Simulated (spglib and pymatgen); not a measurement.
## YGa₂Ni: a form to analyse

```
CELL_PARAMETERS angstrom
      2.03157    -5.08512     0.00000
      2.03157     5.08512     0.00000
      0.00000     0.00000     6.61848
ATOMIC_POSITIONS crystal
  Y  0.93123 0.06877 0.25000
  Y  0.06877 0.93123 0.75000
  Ga 0.64884 0.35116 0.44490
  Ga 0.35116 0.64884 0.55510
  Ga 0.35116 0.64884 0.94490
  Ga 0.64884 0.35116 0.05510
  Ni 0.21185 0.78815 0.25000
  Ni 0.78815 0.21185 0.75000
```

Compute the reciprocal basis b1, b2, b3 (a_i·b_j = 2π δ_ij).

rows in 1/Å:
```
 1.5464  -0.6178   0.0000
 1.5464   0.6178   0.0000
 0.0000   0.0000   0.9493
```

Zone volume 1.814 Å⁻³.

Reduce the Γ-centred 12×12×7 Monkhorst–Pack mesh by symmetry and time reversal: how many points are left?

172 of 1008.

Coordinates from mp-11444 of the Materials Project (computed, not measured). Worked out with spglib and pymatgen to 0.01 Å.
